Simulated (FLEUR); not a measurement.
Troubleshooting FLEUR: a failed run on SnO (P1, 4 atoms in the cell). The aim is a self-consistent single point with DFT, PBEsol, all-electron FLAPW (FLEUR), scalar-relativistic valence.

Input:

```xml
# input of inpgen
scf SnO
&input film=f /
6.6381144272 0.0000005258 0.0000000000
-3.3190576690 5.7487754643 0.0000000000
0.0000000000 0.0000000000 9.2519063541
1.0
1.0 1.0 1.0

4
50 0.0028200000 0.0036340000 -0.0013370000
50 -0.0007780000 0.0008710000 0.5005580000
8 0.3330230000 0.6606700000 0.2481940000
8 0.6649350000 0.3348250000 0.7525850000

&comp jspins=1 /
&exco xctyp='PBEs' /
&kpt div1=4 div2=4 div3=3 gamma=t /
&end /
# inp.xml
<?xml version="1.0" encoding="UTF-8" standalone="no"?>
<fleurInput fleurInputVersion="0.39">
   <comment>
      scf SnO                                                                                             
   </comment>
   <calculationSetup>
      <cutoffs Kmax="4.0" Gmax="12.0" GmaxXC="12.0" numbands="0"/>
      <scfLoop itmax="100" minDistance="0.00001" maxIterBroyd="25" imix="Anderson" alpha="0.05" precondParam="0.0" spinf="2.0"/>
      <coreElectrons ctail="T" frcor="F" kcrel="0" coretail_lmax="0"/>
      <xcFunctional name="PBEs" relativisticCorrections="F"/>
      <magnetism jspins="1"/>
      <soc l_soc="F" theta="0.0" phi="0.0" spav="F"/>
      <expertModes spex="0" secvar="F"/>
      <geometryOptimization l_f="T" forcealpha="1.0" forcemix="BFGS" epsdisp="0.00001" epsforce="0.00001"/>
      <ldaU l_linMix="F" mixParam="0.05" spinf="1.0"/>
   </calculationSetup>
   <cell>
      <bzIntegration valenceElectrons="40.0" mode="hist" fermiSmearingEnergy="0.00367493">
         <kPointListSelection listName="default-1"/>
         <!-- k-points included here -->
         <xi:include xmlns:xi="http://www.w3.org/2001/XInclude" href="kpts.xml"> </xi:include>
      </bzIntegration>
      <!-- symmetry operations included here -->
      <xi:include xmlns:xi="http://www.w3.org/2001/XInclude" href="sym.xml"> </xi:include>
      <bulkLattice scale="1.0">
         <bravaisMatrix>
            <row-1>    6.6381144271999997     0.0000005258000000     0.0000000000000000</row-1>
            <row-2>   -3.3190576690000002     5.7487754643000004     0.0000000000000000</row-2>
            <row-3>    0.0000000000000000     0.0000000000000000     9.2519063541000008</row-3>
         </bravaisMatrix>
      </bulkLattice>
   </cell>
   <atomSpecies>
      <species name="Tin (Sn)" element="Sn" atomicNumber="50">
         <mtSphere radius="2.11" gridPoints="745" logIncrement="0.017"/>
         <atomicCutoffs lmax="8" lnonsphr="14"/>
         <electronConfig flipSpins="F">
            <coreConfig>(1s1/2) (2s1/2) (2p1/2) (2p3/2) (3s1/2) (3p1/2) (3p3/2) (4s1/2) (3d3/2) (3d5/2) (4p1/2) (4p3/2)</coreConfig>
            <valenceConfig>(5s1/2) (4d3/2) (4d5/2) (5p1/2) (5p3/2)</valenceConfig>
            <stateOccupation state="(5p1/2)" spinUp="0.3333333333333" spinDown="0.3333333333333"/>
            <stateOccupation state="(5p3/2)" spinUp="0.6666666666667" spinDown="0.6666666666667"/>
         </electronConfig>
         <energyParameters s="5" p="5" d="5" f="4"/>
         <lo type="SCLO" l="2" n="4" eDeriv="0"/>
      </species>
      <species name="Oxygen (O)" element="O" atomicNumber="8">
         <mtSphere radius="1.46" gridPoints="517" logIncrement="0.021"/>
         <atomicCutoffs lmax="6" lnonsphr="14"/>
         <electronConfig flipSpins="F">
            <coreConfig>(1s1/2)</coreConfig>
            <valenceConfig>(2s1/2) (2p1/2) (2p3/2)</valenceConfig>
            <stateOccupation state="(2p1/2)" spinUp="0.6666666666667" spinDown="0.6666666666667"/>
            <stateOccupation state="(2p3/2)" spinUp="1.3333333333333" spinDown="1.3333333333333"/>
         </electronConfig>
         <energyParameters s="2" p="2" d="3" f="4"/>
      </species>
   </atomSpecies>
   <atomGroups>
      <atomGroup species="Tin (Sn)">
         <relPos label="                   1">.0028200000 .0036340000 -.0013370000</relPos>
         <force calculate="T" relaxXYZ="TTT"/>
      </atomGroup>
      <atomGroup species="Tin (Sn)">
         <relPos label="                   2">-.0007780000 .0008710000 -.4994420000</relPos>
         <force calculate="T" relaxXYZ="TTT"/>
      </atomGroup>
      <atomGroup species="Oxygen (O)">
         <relPos label="                   3">.3330230000 -.3393300000 .2481940000</relPos>
         <force calculate="T" relaxXYZ="TTT"/>
      </atomGroup>
      <atomGroup species="Oxygen (O)">
         <relPos label="                   4">-.3350650000 .3348250000 -.2474150000</relPos>
         <force calculate="T" relaxXYZ="TTT"/>
      </atomGroup>
   </atomGroups>
   <output dos="F" band="F" slice="F">
      <checks vchk="F" cdinf="F"/>
      <bandDOS minEnergy="-.5*Htr" maxEnergy="0.5*Htr" sigma="0.015" storeEVData="T"/>
      <vacuumDOS vacdos="F" integ="F" star="F" nstars="0" locx1="0.0" locy1="0.0" locx2="0.0" locy2="0.0" nstm="0" tworkf="0.0"/>
      <unfoldingBand unfoldBand="F" supercellX="1" supercellY="1" supercellZ="1"/>
      <plotting iplot="0" polar="F">
         <plot TwoD="T" vec1="  1.0  0.0  0.0" vec2="  0.0  1.0  0.0" vec3="  0.0  0.0  1.0" zero="  0.0  0.0  0.0" file="plot"/>
      </plotting>
      <chargeDensitySlicing numkpt="0" minEigenval="0.0" maxEigenval="0.0" nnne="0" pallst="F"/>
      <specialOutput eonly="F"/>
      <magneticCircularDichroism mcd="F" energyLo="-10.0" energyUp="0.0"/>
   </output>
  <!-- We include the file relax.xml here to enable relaxations (see documentation) -->
  <xi:include xmlns:xi="http://www.w3.org/2001/XInclude" href="relax.xml"> <xi:fallback/> </xi:include>
</fleurInput>
```

Output, abridged:

```
      Welcome to FLEUR        (www.flapw.de)
      MaX-Release 8.1          (www.max-centre.eu)
************FLEUR-Warning*****************
Error message: lnonsph cannot be larger than lmax
Error from PE:0/1
Warnings not ignored. To make the warning nonfatal create a file 'JUDFT_WARN_ONLY' in the working directory or start FLEUR with the -warn_only command line option.
```

### Question
From the messages shown, name the fault and mend the input.

### Answer
The fault is a non-spherical cutoff above the angular cutoff of the basis. The cutoff of the non-spherical Hamiltonian terms refers to basis functions in the spheres, so it cannot exceed their own angular cutoff. To fix it, keep it at or under the basis's cutoff. The program stopped before any SCF iteration.

An input that runs soundly differs in these lines (not the only fix; some lines may just follow from the change or write a value another way):
```diff
-         <atomicCutoffs lmax="8" lnonsphr="14"/>
+         <atomicCutoffs lmax="8" lnonsphr="6"/>
-         <atomicCutoffs lmax="6" lnonsphr="14"/>
+         <atomicCutoffs lmax="6" lnonsphr="4"/>
```

With that input, the run converged in 21 iterations: free energy E − TS -340214.7262 eV; Fermi level (on the code's own zero) 11.22 eV (DFT, PBEsol, all-electron FLAPW (FLEUR), scalar-relativistic valence).

On the sound input: the starting cell was generated: these elements placed on a structure prototype, without a prior relaxation; it need not be a known phase or ordering of this composition. Its atoms were displaced at random. Values depend on the basis (sphere radii, cutoffs, local orbitals), which need not be converged. No gap is read from this output.
